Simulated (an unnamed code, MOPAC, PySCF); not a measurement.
Isomers of C3H8O: 1 is CC(C)O, 2 is CCCO; one conformer of each (the lowest of an xTB search), B3LYP-D3(BJ)/def2-TZVP minima.
Isomer 1 (charge 0, multiplicity 1):
```xyz
12

C      1.2334    -0.4265    -0.2172
C     -0.1300     0.1983    -0.4823
C     -1.1931    -0.2877     0.4940
O     -0.0492     1.6268    -0.4855
H      1.1915    -1.5142    -0.3061
H      1.5746    -0.1877     0.7949
H      1.9702    -0.0478    -0.9259
H     -0.4424    -0.0485    -1.5000
H     -1.3203    -1.3704     0.4301
H     -0.9086    -0.0456     1.5228
H     -2.1508     0.1881     0.2820
H      0.2248     1.9153     0.3931
```
Isomer 2 (charge 0, multiplicity 1):
| atom | x (Å) | y (Å) | z (Å) |
|---|---|---|---|
| C | -1.5198 | -0.1907 | -0.1136 |
| C | -0.1523 | 0.0320 | -0.7545 |
| C | 0.9834 | -0.0643 | 0.2540 |
| O | 2.2709 | 0.0840 | -0.3350 |
| H | -1.5838 | -1.1819 | 0.3411 |
| H | -2.3198 | -0.1121 | -0.8509 |
| H | -1.7161 | 0.5458 | 0.6692 |
| H | -0.1243 | 1.0196 | -1.2292 |
| H | 0.0217 | -0.7014 | -1.5461 |
| H | 0.8356 | 0.6722 | 1.0555 |
| H | 0.9892 | -1.0521 | 0.7191 |
| H | 2.3151 | 0.9490 | -0.7567 |

No zero-point or thermal terms.

The state that PM6 reach isn't checked.

Codes used: unnamed code (Gaussian orbitals); MOPAC for PM6 (differences of heats of formation); PySCF for the dispersion terms.

Estimate the electronic energy of isomer 2 less that of isomer 1 that BLYP-D3(BJ)/def2-TZVPP returns for this input.

3.4 kcal/mol

Give the electronic energy of isomer 2 less that of isomer 1 at the level HF/cc-pVTZ.

2.8 kcal/mol

Estimate the electronic energy of isomer 2 less that of isomer 1 that PM6 returns for this input.

5.2 kcal/mol

The unnamed code is a program for electronic structure.
